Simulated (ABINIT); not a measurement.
**ABINIT run on Cs (Im-3m, 1 atom in the cell): self-consistent single point**

Level of theory: PBEsol, norm-conserving pseudopotentials (PseudoDojo nc-sr-04 PBEsol standard) (plane waves; ABINIT 10.0.3).

This input was run:

```
# Cs, PseudoDojo nc-sr-04 PBEsol standard
pp_dirpath "./"
pseudos "Cs.upf"
acell 3*1.0
rprim
        -5.7348463567    5.7348463567    5.7348463567
         5.7348463567   -5.7348463567    5.7348463567
         5.7348463567    5.7348463567   -5.7348463567
natom 1
ntypat 1
znucl 55
typat 1
xcart    0.0000000000    0.0000000000    0.0000000000
ecut 680 eV
ixc -116133
occopt 7
tsmear 0.1 eV
nband 10
kptopt 1
ngkpt 6 6 6
nshiftk 1
shiftk 0 0 0
nstep 50
tolvrs 1.0e-10
prtwf 0
prtden 0
enunit 2
```

Log, with long lists cut:

```
 Symmetries : space group Im -3 m (#229); Bravais cI (body-center cubic)

 -outvars: echo values of preprocessed input variables --------
            acell      1.0000000000E+00  1.0000000000E+00  1.0000000000E+00 Bohr
             ecut      2.49895413E+01 Hartree
           enunit           2
              ixc     -116133
         kptrlatt        6    0    0      0    6    0      0    0    6
          kptrlen      5.95982716E+01
            natom           1
            nband          10
            ngfft          48      48      48
             nkpt          16
            nstep          50
             nsym          48
           ntypat           1
           occopt           7
            rprim     -5.7348463567E+00  5.7348463567E+00  5.7348463567E+00
                       5.7348463567E+00 -5.7348463567E+00  5.7348463567E+00
                       5.7348463567E+00  5.7348463567E+00 -5.7348463567E+00
          spgroup         229
           tolvrs      1.00000000E-10
           tsmear      3.67493254E-03 Hartree
            typat      1
            znucl       55.00000

== DATASET  1 ==================================================================

 Real(R)+Recip(G) space primitive vectors, cartesian coordinates (Bohr,Bohr^-1):
 R(1)= -5.7348464  5.7348464  5.7348464  G(1)=  0.0000000  0.0871863  0.0871863
 R(2)=  5.7348464 -5.7348464  5.7348464  G(2)=  0.0871863  0.0000000  0.0871863
 R(3)=  5.7348464  5.7348464 -5.7348464  G(3)=  0.0871863  0.0871863  0.0000000
 Unit cell volume ucvol=  7.5444112E+02 bohr^3
 Angles (23,13,12)=  1.09471221E+02  1.09471221E+02  1.09471221E+02 degrees

 getcut: wavevector=  0.0000  0.0000  0.0000  ngfft=  48  48  48
         ecut(hartree)=     24.990   => boxcut(ratio)=   2.14741

12 -116133 3 -1 2384                          pspcod,pspxc,lmax,lloc,mmax
     nproj     2     2     2     2

   1.99121621E+02                                ecore*ucvol(ha*bohr**3)

_setup2: Arith. and geom. avg. npw (full set) are    4502.653    4502.639

--- !BeginCycle
solver: {iscf: 7, nstep: 50, nline: 4, wfoptalg: 0, }
tolerances: {tolvrs: 1.00E-10, }
...

     iter   Etot(hartree)      deltaE(h)  residm     vres2
 ETOT  1  -23.366643878272    -2.337E+01 2.135E-02 1.126E+00
 ETOT  2  -23.370632812519    -3.989E-03 7.548E-04 5.128E-02
 ETOT  3  -23.370635638375    -2.826E-06 2.570E-04 1.847E-03
 ETOT  4  -23.370635789416    -1.510E-07 8.034E-05 4.463E-04
 ETOT  5  -23.370635801442    -1.203E-08 2.620E-05 7.013E-05
 ETOT  6  -23.370635804280    -2.838E-09 2.667E-05 2.658E-07
 ETOT  7  -23.370635804316    -3.613E-11 1.960E-05 4.695E-09
 ETOT  8  -23.370635804318    -1.602E-12 1.305E-05 3.659E-10
 ETOT  9  -23.370635804317     6.324E-13 1.631E-05 2.333E-11

 At SCF step    9       vres2   =  2.33E-11 < tolvrs=  1.00E-10 =>converged.

 Cartesian components of stress tensor (hartree/bohr^3)
  sigma(1 1)=  1.72548442E-06  sigma(3 2)=  0.00000000E+00
  sigma(2 2)=  1.72548442E-06  sigma(3 1)=  0.00000000E+00
  sigma(3 3)=  1.72548442E-06  sigma(2 1)=  0.00000000E+00

 ----iterations are completed or convergence reached----

 reduced coordinates (array xred) for    1 atoms
       0.000000000000      0.000000000000      0.000000000000
 cartesian forces (eV/Angstrom) at end:
    1     -0.00000000000000    -0.00000000000000    -0.00000000000000
 frms,max,avg= 0.0000000E+00 0.0000000E+00   0.000E+00  0.000E+00  0.000E+00 e/A
 length scales=  1.000000000000  1.000000000000  1.000000000000 bohr
              =  0.529177208590  0.529177208590  0.529177208590 angstroms
 Fermi (or HOMO) energy (hartree) =   0.05487   Average Vxc (hartree)=  -0.20486
 Eigenvalues (hartree) for nkpt=  16  k points:
 kpt#   1, nband= 10, wtk=  0.00463, kpt=  0.0000  0.0000  0.0000 (reduced coord)
  -0.82150   -0.33301   -0.33301   -0.33301   -0.00827    0.14723    0.14723    0.14723
   0.18009    0.18009
      occupation numbers for kpt#   1
   2.00000    2.00000    2.00000    2.00000    2.00000    0.00000    0.00000    0.00000
   0.00000    0.00000
 prteigrs : prtvol=0 or 1, do not print more k-points.

 Fermi (or HOMO) energy (eV) =   1.49315   Average Vxc (eV)=  -5.57462
 Eigenvalues (   eV  ) for nkpt=  16  k points:
 kpt#   1, nband= 10, wtk=  0.00463, kpt=  0.0000  0.0000  0.0000 (reduced coord)
 -22.35421   -9.06164   -9.06164   -9.06164   -0.22492    4.00635    4.00635    4.00635
   4.90052    4.90052
 prteigrs : prtvol=0 or 1, do not print more k-points.

--- !EnergyTerms
comment             : Components of total free energy in Hartree
kinetic             :  5.11256796146687E+00
hartree             :  4.94118804774786E+00
xc                  : -6.78924924630231E+00
Ewald energy        : -1.28502967244196E+01
psp_core            :  2.63932618883661E-01
local_psp           : -1.73837795211853E+01
non_local_psp       :  3.33552433322134E+00
internal            : -2.33701125305874E+01
'-kT*entropy'       : -5.23273729624019E-04
total_energy        : -2.33706358043170E+01
total_energy_eV     : -6.35947341923531E+02
band_energy         : -3.62103521293576E+00
...

-Cartesian components of stress tensor (GPa)         [Pressure= -5.0765E-02 GPa]
- sigma(1 1)=  5.07654959E-02  sigma(3 2)=  0.00000000E+00
- sigma(2 2)=  5.07654959E-02  sigma(3 1)=  0.00000000E+00
- sigma(3 3)=  5.07654959E-02  sigma(2 1)=  0.00000000E+00

 Calculation completed.
```

The run converged in 9 iterations.

The starting cell has typed, rounded lattice constants, without a prior relaxation at this level. Its lattice was rescaled by up to half a per cent.
